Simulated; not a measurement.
C2H3BO3, SMILES OB1OCC1=O.

Geometry optimised at TPSSh-D3(BJ)/def2-SVP. This is a generated structure with no PubChem entry under its InChIKey; it may be hypothetical. One conformer was computed; it need not be the lowest.

Two levels are set side by side: PBE/def2-SVPD and CAM-B3LYP/def2-SVPD. Energy differences of separate SCF runs at the same geometry; the states with an electron removed or added have multiplicity 2 and 2. Differences are taken from unrounded values.

| quantity | PBE |
|---|---|
| vertical ionisation energy (eV) | 9.47 |
| vertical singlet–triplet gap (eV) | 2.35 |

These are the PBE values. What does CAM-B3LYP give? (Estimate from the structure and the level; the computed values follow.)


| quantity | CAM-B3LYP | PBE minus CAM-B3LYP |
|---|---|---|
| vertical ionisation energy (eV) | 9.92 | -0.45 |
| vertical singlet–triplet gap (eV) | 2.54 | -0.19 |
